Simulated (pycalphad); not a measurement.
Freezing of Al-Zn alloys with rising Zn

All values are pycalphad results on the COST 507 light-alloy database (1999) (1 atm), not direct measurements. The database dates from 1999; later assessments differ in places, in temperatures and in the compounds included. Amounts are mole fractions of atoms.

Scheil-Gulliver runs (no diffusion in the solid, steps of 2 K) beside full equilibrium.

```csv
alloy,liquidus (K),"Scheil, half solid (K)","Scheil, 80 % solid (K)","Scheil, invariant end (K)",liquid left at that end,equilibrium solidus (K)
Al-44.35Zn (wt.%),(withheld),(withheld),(withheld),654,(withheld),(withheld)
Al-70.37Zn (wt.%),789,719,at the invariant end,654,0.29,701
Al-87.48Zn (wt.%),717,at the invariant end,at the invariant end,654,0.58,654
```

Fill in the missing entries.


- Al-44.35Zn (wt.%), liquidus (K): 851
- Al-44.35Zn (wt.%), Scheil, half solid (K): 818
- Al-44.35Zn (wt.%), Scheil, 80 % solid (K): 746
- Al-44.35Zn (wt.%), liquid left at that end: 0.09
- Al-44.35Zn (wt.%), equilibrium solidus (K): 758
